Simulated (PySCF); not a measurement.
Gas-phase reaction: SiHF2 + Si + H ⇌ 2 SiHF

Computed with PySCF and rigid-rotor harmonic-oscillator thermochemistry at 1 bar. † marks an energy on the PBE0/def2-TZVP geometry and frequencies; other levels use their own. 6-31G* has spherical d functions here. Open shells (unrestricted): SiHF2 (multiplicity 2), Si (multiplicity 3), H (multiplicity 2); the rest are closed-shell singlets. Spin-orbit splitting is ignored; it lowers the true energy and changes the entropy of Si. B3LYP is the form with VWN-RPA correlation. SiHF2, SiHF: computed as isolated molecules; such fragments, hydroxides, amides, oligomers or adducts are transient or little studied in the gas.

```csv
level,"ΔH°(298 K), kJ"
B3LYP/6-31G*,-383
HF/6-31G*,…
HF/def2-TZVP†,…
M06-2X/def2-TZVP†,-385
PBE/def2-SVP,-376
PBE0/def2-SVP†,…
```

Task: Complete the blanks.

Result: 
- HF/6-31G*, ΔH°(298 K), kJ: -212
- HF/def2-TZVP†, ΔH°(298 K), kJ: -213
- PBE0/def2-SVP†, ΔH°(298 K), kJ: -359
